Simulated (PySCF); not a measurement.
A run for PySCF: R-HF/STO-3G on C2H8BN (SMILES BN(C)C), a point of a torsion scan.

```python
from pyscf import gto, scf, dft, mp
from pyscf.data.elements import chemcore

mol = gto.M(
    atom='''
    B    -0.86535638    1.12356354    0.62569495
    N    -0.20699999    0.53475036   -0.45523240
    C    -0.78755471   -0.54794998   -1.22005078
    C     1.24008490    0.41427438   -0.45967783
    H    -1.91955588    1.61042002    0.46029801
    H    -0.21376478    1.52667218    1.51914391
    H    -0.41304290   -0.54105539   -2.24903611
    H    -1.87078969   -0.44361079   -1.24040872
    H    -0.53654210   -1.51488756   -0.77126588
    H     1.67918883    1.18882178    0.16231048
    H     1.57217026   -0.56482249   -0.09474152
    H     1.60826187    0.53658831   -1.48252424
    ''',
    basis='sto-3g',
    charge=0, spin=0, verbose=3, max_memory=1800)
mf = scf.RHF(mol)
mf.conv_tol = 1e-8
mf.max_cycle = 100
mf.kernel()
if not mf.converged:
    mf = mf.newton().run(mf.mo_coeff, mf.mo_occ)
```

It printed:

```
converged SCF energy = -157.596623556042
```

The run converged.

Cost: very roughly 0.5 core-seconds.
